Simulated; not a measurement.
Consider the energy of one form of As over another. The value is E(A) − E(B), in meV per atom.

A: As (simple cubic, Pm-3m), 1 atom in the cell, strained: lattice held at the given values; this is a structure built by hand that this text hasn't matched to a measured one, k-point mesh 11×11×11 on the run's own vectors.
```yaml
crystal:
  lattice:
    - [2.78155, 0.00000, 0.00000]
    - [0.00000, 2.78155, 0.00000]
    - [0.00000, 0.00000, 2.78155]
  atoms:
    - { symbol: As, position: [0.00000, 0.00000, 0.00000] }
```

B: As (R-3m), 2 atoms in the cell, k-point mesh 12×12×12 on the run's own vectors.
```
As
1.0
   -1.89218     3.27735     0.00000
   -3.78436     0.00000     0.00000
   -1.89218     1.09245     3.36708
As
2
Direct
  0.23035   0.23035   0.30895
  0.76965   0.76965   0.69105
```

Plane-wave PAW calculations with the program, its PAW set soft_1, cutoff 420 eV, 500 eV for r2SCAN. The structures are at rest with PBE+D3(BJ), within the held lattices; other levels are single points on them. Neutral cells; Fermi-Dirac smearing of at most 0.05 eV in the solids, energies taken to zero width. The lattices are those relaxed with PBE+D3(BJ) or held as stated, so at other levels the solids can be strained, which adds to the spread. A dispersion term (D3(BJ), or D4 for r2SCAN) was computed beside these levels and is taken off wherever the name lacks it. Space groups of crystals are read within 0.01 Å. Nuclei at rest; no vibrational terms. No phonons were computed, so the higher form may be unstable once its symmetry is let go.

**Question.** Predict the value from PBE.

**Answer.** 133 meV/atom for A less B, so As (R-3m) (B) lies lower.

**Question.** What do the other levels give, and how wide is the spread?

**Answer.** 
| Functional | value (meV/atom) | less PBE |
|---|---|---|
| PBE+D3(BJ) | 147 | 14 |
| r2SCAN | 184 | 51 |
| r2SCAN+D4 | 189 | 56 |

The levels shown span 56 meV/atom, from PBE (133) to r2SCAN+D4 (189).
